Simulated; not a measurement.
A user runs the unnamed code on a (100) slab of PdIn (cut from a parent of space group no. 221; 4 atoms in the cell) and asks whether the run is sound. The aim is a self-consistent single point with DFT, PBE, plane waves, PAW files.

Cell that was meant: a = 3.2500 Å, b = 3.2500 Å, c = 14.8750 Å, α = 90.00°, β = 90.00°, γ = 90.00°.

Part of the input:

Input for the unnamed code:
```yaml
  pseudopotentials: { paw: { folder: ./paw }, kind: paw }
scf:
  occupations: { method: fermi_dirac, width: 0.1 }
  max_iter: 40
  convergence: { dr2_threshold: 1.0e-22 eV }
output:
  forces: true
  eigenvalues: true
```

Output (repeated stretches shortened):

```
WARN dft: RAYON_NUM_THREADS=1 ignored (pool sized by the plan → 1); use --threads N
Pseudopotentials: kind: paw
   [... lines left out ...]
Bands: 38, of which v1, the nominal top of the filled ones, is band 31 counted from 1 (30 counted from 0)
Symmetry: 1 space group operations
Space group: P1 (ITA 1), of the structure as read, at distance tolerance 5.4e-5 Å
k-points: 85 of 169 (time reversal used)
Initial density: superposition of atomic densities (neutral atoms: chi_scale 0, normalization atom)
Initial wavefunctions: pseudopotential atomic-orbital guess
Eigensolver: davidson
Functional: x = pbe(κ = 0.804, μ = 0.2195149727645171), c = pbe(β = 0.06672455060314922)
SCF iter   1: F=—  HF=-25144.732223 eV  |F-HF|=—  |Δ(HF+E_count)|=         —  Δρ=8.79e-2  dr2=2.07e1  ethr=3.10e-3  ⟨swp⟩=8.1  Hψ=14423  notcnv=0  defer=2
all-band conjugate gradients solve this SCF's bands
preconditioner: auto → LDOS
SCF iter   2: F=—  HF=-25144.136931 eV  |F-HF|=—  |Δ(HF+E_count)|=   5.95e-1  Δρ=7.06e-2  dr2=1.06e1  ethr=3.10e-3  ⟨swp⟩=3.5  Hψ=8680  notcnv=0  defer=42
   [... lines left out ...]
SCF iter  24: F=—  HF=-25141.949749 eV  |F-HF|=—  |Δ(HF+E_count)|=    0.00e0  Δρ=1.74e-12  dr2=7.36e-21  ethr=9.19e-19 (applied; sched 1.00e-12)  ⟨swp⟩=1.0  Hψ=3160  notcnv=0  defer=70
SCF iter  25: F=—  HF=-25141.949749 eV  |F-HF|=—  |Δ(HF+E_count)|=    0.00e0  Δρ=4.29e-13  dr2=3.10e-22  ethr=9.19e-19 (applied; sched 1.00e-12)  ⟨swp⟩=1.0  Hψ=3160  notcnv=0  defer=70
SCF iter  26: F=-25141.949749 eV  HF=-25141.949749 eV  |F-HF|=7.28e-12  |Δ(HF+E_count)|=  7.28e-12  Δρ=1.46e-13  dr2=3.75e-23  ethr=1.00e-12  ⟨swp⟩=7.8  Hψ=5232  notcnv=0
SCF 1 converged in 26 iterations: F = -25141.949749 eV  dr2 = 3.75e-23
Free energy (F): -25141.949749 eV
Internal energy: -25141.882094 eV  (E = F + TS)
E sigma→0 (E₀):  -25141.915922 eV
Entropy (-TS):   -0.067655 eV (-16.914 meV/atom)
Fermi energy:    5.023745 eV
--- Forces (eV/Å), atoms counted from 1 ---
  atom   1  In     0.10310263    -0.06442796    -0.42288583
  atom   2  In     0.42774858     0.62661255     0.74170973
  atom   3  Pd    -0.22589365    -0.27130301    -0.18029650
  atom   4  Pd    -0.30495755    -0.29088156    -0.13852628
--- Stress (GPa, compression-positive) ---
        0.423092       0.198612      -0.440908
        0.198612       0.343888       0.220228
       -0.440908       0.220228       1.492918
  P = ⅓ Tr σ = 0.7533 GPa (7.533 kbar)
  The stress holds the Pulay correction. Without it, at fixed plane waves, as pw.x and ABINIT print it: P = 0.7310 GPa
```

**Question.** Is anything amiss in this input, and did it matter?

**Answer.** The results can be used. The input holds a threshold far tighter than needed, beside a limit on iterations, which can do harm: each further decade of the residual costs iterations, and near the noise of double precision and of the grids the loop may never get there. Here it did none. The run converged in 26 iterations, and against the sound input the free energy hardly moves (within 1 meV/atom) and the largest force stays at 1.061 eV/Å. It cost iterations: the sound input took 10.

The sound input it was made from differs as follows (other fixes are possible):
```diff
-  max_iter: 40
-  convergence: { dr2_threshold: 1.0e-22 eV }
```

With that input, the run converged in 10 iterations: free energy E − TS (on the zero of these files) -25141.9497 eV; Fermi level (on the code's own zero) 5.02 eV; pressure averaged over the cell with its vacuum 0.75 GPa; largest force (vector length) 1.061 eV/Å (DFT, PBE, plane waves, PAW files).

On the sound input: the starting cell has typed, rounded lattice constants, without a prior relaxation at this level. The slab is cut from that crystal, and its faces are unrelaxed. Its atoms were displaced at random. Spin polarisation is off. The two faces of this cut differ, and no dipole correction was used. Forces in this geometry exceed 1 eV/Å.
